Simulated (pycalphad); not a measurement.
**Phase fractions of Mg-0.51Cu-6.74Zn (at.%)**

Computed with pycalphad from the COST 507 light-alloy database (1999), at 1 atm. The database dates from 1999; later assessments differ in places, in temperatures and in the compounds included. Phase fractions are per mole of atoms. Kinetics are ignored, which matters at the lower temperatures.

```json
[
 {"T (K)": "870", "liquid": "1.000", "hcp": "-", "LAVES_C36": "-", "MGZN": "-"},
 {"T (K)": "830", "liquid": "0.633", "hcp": "0.367", "LAVES_C36": "-", "MGZN": "-"},
 {"T (K)": "790", "liquid": "…", "hcp": "…", "LAVES_C36": "-", "MGZN": "-"},
 {"T (K)": "750", "liquid": "0.325", "hcp": "0.675", "LAVES_C36": "-", "MGZN": "-"},
 {"T (K)": "710", "liquid": "0.257", "hcp": "0.743", "LAVES_C36": "-", "MGZN": "-"},
 {"T (K)": "670", "liquid": "0.175", "hcp": "0.812", "LAVES_C36": "0.013", "MGZN": "-"},
 {"T (K)": "630", "liquid": "-", "hcp": "0.906", "LAVES_C36": "-", "MGZN": "0.094"},
 {"T (K)": "590", "liquid": "-", "hcp": "0.898", "LAVES_C36": "-", "MGZN": "0.102"},
 {"T (K)": "550", "liquid": "-", "hcp": "0.890", "LAVES_C36": "-", "MGZN": "0.110"},
 {"T (K)": "510", "liquid": "-", "hcp": "0.883", "LAVES_C36": "-", "MGZN": "0.117"},
 {"T (K)": "470", "liquid": "-", "hcp": "…", "LAVES_C36": "-", "MGZN": "…"},
 {"T (K)": "430", "liquid": "-", "hcp": "0.872", "LAVES_C36": "-", "MGZN": "0.128"},
 {"T (K)": "390", "liquid": "-", "hcp": "0.868", "LAVES_C36": "-", "MGZN": "0.132"},
 {"T (K)": "350", "liquid": "-", "hcp": "0.865", "LAVES_C36": "-", "MGZN": "0.135"}
]
```

Problem. What belongs in the gaps?

Solution. 
- 790, liquid: 0.433
- 790, hcp: 0.567
- 470, hcp: 0.877
- 470, MGZN: 0.123

Database names, with the compositions (at.%) that they take in these runs: LAVES_C36: Zn 51-53 Mg 34 Cu 13-16; MGZN: Mg 48 Zn 47 Cu 4.
